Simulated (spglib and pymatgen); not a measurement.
## HoCuPbS₃ in Cmc2₁

Space group Cmc2₁ (No. 36); a = 3.9500 Å, b = 13.1203 Å, c = 10.2285 Å, α = β = γ = 90.00°

```csv
atom,site,symmetry,x,y,z
Ho,4a,m..,0.0000,0.0029,0.5014
Cu,4a,m..,0.0000,0.4662,0.2504
Pb,4a,m..,0.0000,0.7483,0.2734
S,4a,m..,0.0000,0.0733,0.2497
S,4a,m..,0.0000,0.3626,0.0651
S,4a,m..,0.0000,0.3632,0.4352
```

**Question.** Decompose the zone-centre vibrations into irreducible representations and say which are IR or Raman active.

**Answer.** Point group mm2, 12 atoms in the primitive cell, 36 modes. Γ = 12A1 + 6A2 + 6B1 + 12B2. Acoustic: A1 + B1 + B2. IR active: 11A1 + 5B1 + 11B2. Raman active: 11A1 + 6A2 + 5B1 + 11B2. Silent: none. (Labels as in phonopy's character tables, standard setting.)

**Question.** State what symmetry allows for the dielectric, piezoelectric and elastic tensors.

**Answer.** 
```
Property                                                                               Result
------------------------  -------------------------------------------------------------------
Point group                                                                               mm2
Centre of inversion                                                                        no
Chiral (Sohncke) group                                                                     no
Spontaneous polarisation                                                allowed, components z
Dielectric tensor                                       3 independent; non-zero ε11, ε22, ε33
Piezoelectric tensor                          5 independent; non-zero d15, d24, d31, d32, d33
Elastic tensor            9 independent; non-zero C11, C12, C13, C22, C23, C33, C44, C55, C66
```

(Cartesian frame: a along x, b in the xy plane; Voigt indices.)

Coordinates from mp-1224006 of the Materials Project (computed, not measured). Worked out with spglib and pymatgen to 0.01 Å.
